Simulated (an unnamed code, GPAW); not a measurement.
# Work function of Sc/V(100) at several levels, part 2 of 3

Wanted: work functions and dipole of Sc/V(100).

GPAW 26.7.0 and the unnamed code; GPAW, PAW setups; slab in vacuum (the session's first sound run).

So far, upper work function (eV): step 2 (relaxing the atoms, PBE, GPAW) 3.27; step 3 (the slab's potential, PBE, GPAW) 3.27; step 4 (self-consistent run: xc = "RPBE") 3.14; step 5 (self-consistent run: xc = "vdW-DF2", GPAW, PAW setups, GPAW) 3.60.

## (6) Self-consistent run: xc = "revPBE"

The same geometry under revPBE, to see how far the functional moves the levels against the vacuum.

run.py

```python
import json
import numpy as np
from ase import Atoms
from gpaw import GPAW, PW

slab = Atoms(
    ['V', 'V', 'V', 'V', 'V', 'Sc'],
    positions=[
        [0.00000, 0.00000, 9.00000],
        [1.51000, 1.51000, 10.51000],
        [0.00000, 0.00000, 12.02000],
        [1.51000, 1.51000, 13.54581],
        [-0.00000, 0.00000, 14.92411],
        [1.51000, 1.51000, 16.76402]],
    cell=[[3.02, 0.0, 0.0], [0.0, 3.02, 0.0], [0.0, 0.0, 26.67478]],
    pbc=[True, True, False])

slab.calc = GPAW(mode=PW(400), xc='revPBE', kpts={'size': (10, 10, 1), 'gamma': True},
                 occupations={'name': 'fermi-dirac', 'width': 0.1}, nbands='160%',
                 convergence={'density': 1e-05}, maxiter=200,
                 poissonsolver={'dipolelayer': 'xy'},
                 symmetry={'tolerance': 1e-3}, txt='slab.txt')
result = {}
energy = slab.get_potential_energy()
fermi = slab.calc.get_fermi_level()
v = slab.calc.get_electrostatic_potential().mean((0, 1)) - fermi
n = slab.calc.get_pseudo_density().mean((0, 1))
L = slab.cell[2, 2]
z = np.arange(len(v)) * L / len(v)
low, high = slab.positions[:, 2].min(), slab.positions[:, 2].max()
below, above = np.interp([low - 6.8, high + 6.8], z, v)
slopes = [np.interp(x, z, np.gradient(v, z)) for x in (low - 6.8, high + 6.8)]
eps = np.array([[slab.calc.get_eigenvalues(k, s) for k in range(len(slab.calc.get_ibz_k_points()))]
                for s in range(slab.calc.get_number_of_spins())]) - fermi
top, bottom = eps[eps < 0].max(), eps[eps > 0].min()
dipole = slab.get_dipole_moment()[2]
print(f'energy {energy:.4f} eV, Fermi level {fermi:.4f} eV, dipole {dipole:.5f} e A')
print(f'potential 6.8 A off the faces, from the Fermi level: lower {below:.4f} eV, upper {above:.4f} eV')
print(f'slope of the potential there: lower {slopes[0]:.5f}, upper {slopes[1]:.5f} eV/A')
print(f'nearest levels on the mesh: {top:.4f} and {bottom:.4f} eV')
print('magnetic moment', round(slab.get_magnetic_moment(), 3))
result.update(energy=energy, fermi=fermi, dipole=dipole, below=below, above=above, slopes=slopes, edges=[top, bottom],
              z=z.tolist(), v=v.tolist(), n=n.tolist(), positions=slab.positions.tolist(),
              forces=slab.get_forces(apply_constraint=False).tolist(), moments=slab.get_magnetic_moments().tolist())
json.dump(result, open('result.json', 'w'))
```

Command:

```console
OMP_NUM_THREADS=1 OPENBLAS_NUM_THREADS=1 python run.py
```

What it wrote:

```text
energy -42.6221 eV, Fermi level 1.2634 eV, dipole 0.02847 e A
potential 6.8 A off the faces, from the Fermi level: lower 3.7134 eV, upper 3.1485 eV
slope of the potential there: lower -0.00003, upper 0.00018 eV/A
nearest levels on the mesh: -0.0019 and 0.0008 eV
magnetic moment 0.0
```

This step gave:

```yaml
dipole_along_the_normal: 0.02847 e·Å
levels_nearest_the_fermi_level_on_the_mesh: -0.001877, 8.26e-4 eV from the Fermi level
upper_work_function: 3.148 eV
lower_work_function: 3.713 eV
```

The electrostatic potential energy of an electron (without an applied field's), less the Fermi level, planar mean oscillates, so the rows of the table below give means over windows of 1.49 Å about each position, cut where the curve ends. Its maxima inside the range that stand out by 2 % of the span (Å: eV): 9.8: -5.68, 11.3: -5.69, 12.8: -5.46, 14.2: -7.44, 15.8: -3.18. Its minima: 9.0: -13.6, 10.6: -13.4, 12.1: -13.5, 13.6: -13.6, 14.9: -13.5, 16.8: -15.2.

Electrostatic potential energy of an electron (without an applied field's), less the Fermi level, planar mean against z; means over each step:

```csv
z (Å),"electrostatic potential energy of an electron (without an applied field's), less the Fermi level, planar mean (eV)"
0.74,3.68
2.23,3.71
3.72,3.71
5.21,3.70
6.70,3.33
8.19,-3.39
9.68,-9.41
11.17,-9.35
12.66,-9.21
14.15,-10.7
15.64,-7.07
17.13,-8.90
18.62,1.86
20.11,3.07
21.60,3.14
23.09,3.15
24.58,3.15
26.07,3.17
```

The upper face's work function is 3.148 eV, against 3.266 eV in the first plane-wave PBE run at this geometry.

## (7) Real-space grid: mode = "fd"

A real-space grid is a second complete basis, so it checks the plane-wave result.

Changes to run.py since step 6:

```diff
@@ -3,3 +3,3 @@
 from ase import Atoms
-from gpaw import GPAW, PW
+from gpaw import GPAW
 
@@ -17,3 +17,3 @@
 
-slab.calc = GPAW(mode=PW(400), xc='revPBE', kpts={'size': (10, 10, 1), 'gamma': True},
+slab.calc = GPAW(mode='fd', h=0.18, xc='PBE', kpts={'size': (10, 10, 1), 'gamma': True},
                  occupations={'name': 'fermi-dirac', 'width': 0.1}, nbands='160%',
```

What it wrote:

```text
energy -44.8441 eV, Fermi level -3.5533 eV, dipole 0.02895 e A
potential 6.8 A off the faces, from the Fermi level: lower 3.8405 eV, upper 3.2660 eV
slope of the potential there: lower -0.00004, upper 0.00016 eV/A
nearest levels on the mesh: -0.0090 and 0.0055 eV
magnetic moment 0.0
```

Numbers from this step:

| Quantity | Value |
| --- | --- |
| dipole along the normal | 0.02895 e·Å |
| levels nearest the Fermi level on the mesh | -0.008984, 0.005473 eV from the Fermi level |
| upper work function | 3.266 eV |
| lower work function | 3.840 eV |

The upper face's work function is 3.266 eV, against 3.266 eV in the first plane-wave PBE run at this geometry.

## (8) Atomic orbitals: mode = "lcao"

Atom-centred orbitals end a few angstrom from the surface, which tests how much the density's tail matters.

Changes to run.py since step 7:

```diff
@@ -17,4 +17,4 @@
 
-slab.calc = GPAW(mode='fd', h=0.18, xc='PBE', kpts={'size': (10, 10, 1), 'gamma': True},
-                 occupations={'name': 'fermi-dirac', 'width': 0.1}, nbands='160%',
+slab.calc = GPAW(mode='lcao', basis='dzp', h=0.18, xc='PBE', kpts={'size': (10, 10, 1), 'gamma': True},
+                 occupations={'name': 'fermi-dirac', 'width': 0.1}, nbands='120%',
                  convergence={'density': 1e-05}, maxiter=200,
```

What it wrote:

```text
energy -43.2216 eV, Fermi level -3.5145 eV, dipole 0.02994 e A
potential 6.8 A off the faces, from the Fermi level: lower 3.8115 eV, upper 3.2175 eV
slope of the potential there: lower -0.00000, upper -0.00000 eV/A
nearest levels on the mesh: -0.0038 and 0.0048 eV
magnetic moment 0.0
```

This step gave:

- dipole along the normal: 0.02994 e·Å
- levels nearest the Fermi level on the mesh: -0.003777, 0.004787 eV from the Fermi level
- upper work function: 3.218 eV
- lower work function: 3.811 eV

The electrostatic potential energy of an electron (without an applied field's), less the Fermi level, planar mean oscillates, so the rows of the table below give means over windows of 1.53 Å about each position, cut where the curve ends. Its maxima inside the range that stand out by 2 % of the span (Å: eV): 9.7: -5.61, 11.3: -5.57, 12.8: -5.39, 14.2: -7.35, 15.8: -3.15. Its minima: 9.0: -13.7, 10.5: -13.4, 12.0: -13.4, 13.5: -13.5, 14.9: -13.5, 16.8: -15.1.

Electrostatic potential energy of an electron (without an applied field's), less the Fermi level, planar mean against z; means over each step:

```
z (Å)  electrostatic potential energy of an electron (without an applied field's), less the Fermi level, planar mean (eV)
 0.77                                                                                                                3.80
 2.29                                                                                                                3.81
 3.82                                                                                                                3.81
 5.35                                                                                                                3.80
 6.88                                                                                                                3.27
 8.41                                                                                                               -5.60
 9.95                                                                                                               -9.43
11.47                                                                                                               -9.39
13.00                                                                                                               -9.30
14.53                                                                                                               -10.3
16.06                                                                                                               -7.68
17.59                                                                                                               -4.50
19.12                                                                                                                2.72
20.65                                                                                                                3.20
22.18                                                                                                                3.22
23.71                                                                                                                3.22
25.24                                                                                                                3.22
```

The upper face's work function is 3.218 eV, against 3.266 eV in the first plane-wave PBE run at this geometry.

## (9) Result by level

The runs compared:

| no. | run | upper work function (eV) | lower work function (eV) |
| --- | --- | --- | --- |
| 1 | pw | 3.266 | 3.841 |
| 2 | RPBE | 3.140 | 3.697 |
| 3 | vdW DF2 | 3.603 | 4.210 |
| 4 | revPBE | 3.148 | 3.713 |
| 5 | fd | 3.266 | 3.840 |
| 6 | lcao | 3.218 | 3.811 |

(Part 2 of 3 ends here.)

[Logs are printed without paths, hosts, clocks, repeated set-up lines and the standing remarks that a program may print on its own settings, such as how far it seeks lower states.]

[Hosts, paths, dates, database ids (printed as entryN), source tags and the programs' standing remarks are cut or masked in the printed files.]
